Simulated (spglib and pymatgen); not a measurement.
TlBiTe2 in R-3m

Space group R-3m, hexagonal axes (No. 166); a = b = 4.553 Å, c = 23.891 Å, α = β = 90.00°, γ = 120.00°

```csv
atom,site,symmetry,x,y,z
Tl,3b,-3m,0.0000,0.0000,0.5000
Bi,3a,-3m,0.0000,0.0000,0.0000
Te,6c,3m,0.0000,0.0000,0.2593
```

Question: Generate every atomic position in the conventional cell.

Answer: 12 atoms, in fractional coordinates:

```tsv
atom	x	y	z
Tl	0.0000	0.0000	0.5000
Tl	0.3333	0.6667	0.1667
Tl	0.6667	0.3333	0.8333
Bi	0.0000	0.0000	0.0000
Bi	0.3333	0.6667	0.6667
Bi	0.6667	0.3333	0.3333
Te	0.0000	0.0000	0.2593
Te	0.0000	0.0000	0.7407
Te	0.3333	0.6667	0.4074
Te	0.3333	0.6667	0.9260
Te	0.6667	0.3333	0.0740
Te	0.6667	0.3333	0.5926
```

Coordinates from mp-27438 of the Materials Project (computed, not measured). Worked out with spglib and pymatgen to 0.01 Å.
